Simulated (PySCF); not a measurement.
C4H4OSi. Atoms are numbered in the order given.

```xyz
10

Si    -0.4305    -0.4759     0.0000
O      0.4272    -1.9016     0.0000
C     -0.0412     0.5420     1.4786
C      0.2219     1.2065     2.4679
C     -0.0412     0.5420    -1.4786
C      0.2219     1.2065    -2.4679
H     -1.8522    -0.8693     0.0000
H      1.3919    -1.8254     0.0000
H      0.4508     1.7935     3.3388
H      0.4508     1.7935    -3.3388
```

Geometry optimised at TPSSh-D3(BJ)/def2-SVP. The structure was generated by enumeration, and PubChem lists no compound with its InChIKey, so it may never have been made. One conformer was computed; it need not be the lowest.

Method: PBE/def2-TZVP in PySCF.

Gas-phase values at a fixed geometry.

Q: Estimate the frontier levels, gap, dipole moment and polarisability. (Estimate from the structure and the level; the computed values follow.)

A: 
```yaml
highest_occupied_level: -6.99 eV
lowest_empty_level: -1.91 eV
orbital_gap: 5.08 eV
dipole_moment: 1.85 D
quadrupole, principal values (traceless, Buckingham form, about the centre of nuclear charge): -5.88, -1.36, 7.24 D·Å
mean_static_polarisability: 71.1 bohr³ (10.54 Å³)
polarisability_principal_values: 50.4, 68.7, 94.3 bohr³
```
